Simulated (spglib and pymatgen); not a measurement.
Input:

```cif
data_Li2MgO4Zr
_chemical_formula_sum 'Li2 Mg1 Zr1 O4'
_space_group_name_H-M_alt 'P 1'
_space_group_IT_number 1
_cell_length_a 5.43390
_cell_length_b 5.43390
_cell_length_c 5.43390
_cell_angle_alpha 133.817
_cell_angle_beta 133.817
_cell_angle_gamma 67.374
loop_
_space_group_symop_operation_xyz
  'x, y, z'
loop_
_atom_site_label
_atom_site_type_symbol
_atom_site_fract_x
_atom_site_fract_y
_atom_site_fract_z
_atom_site_occupancy
Li1 Li 0.50000 0.50000 0.00000 1
Li2 Li 0.75000 0.25000 0.50000 1
Mg1 Mg 0.25000 0.75000 0.50000 1
Zr1 Zr 0.00000 0.00000 0.00000 1
O1 O 0.76766 0.76766 0.00000 1
O2 O 0.23234 0.23234 0.00000 1
O3 O 0.01311 0.51311 0.50000 1
O4 O 0.48689 0.98689 0.50000 1
```

Problem. Determine the space group and list the independent atoms.

Solution. Tetragonal, point group -42m, Pearson symbol tI16; the primitive cell holds 8 atoms. Sites, in one of the equivalent choices of origin:

Space group I-4m2 (No. 119); a = 4.262 Å, b = 4.262 Å, c = 9.043 Å, α = 90.00°, β = 90.00°, γ = 90.00°

| atom | site | symmetry | x | y | z |
|---|---|---|---|---|---|
| Li | 2b | -4m2 | 0.0000 | 0.0000 | 0.5000 |
| Li | 2c | -4m2 | 0.0000 | 0.5000 | 0.2500 |
| Mg | 2d | -4m2 | 0.5000 | 0.0000 | 0.2500 |
| Zr | 2a | -4m2 | 0.0000 | 0.0000 | 0.0000 |
| O | 4e | 2mm. | 0.0000 | 0.0000 | 0.2323 |
| O | 4f | 2mm. | 0.5000 | 0.0000 | 0.0131 |

The structure is the DFT-relaxed one (GGA, GGA+U or r2SCAN) of Materials Project entry mp-1222626. Analysis: spglib and pymatgen, 0.01 Å.
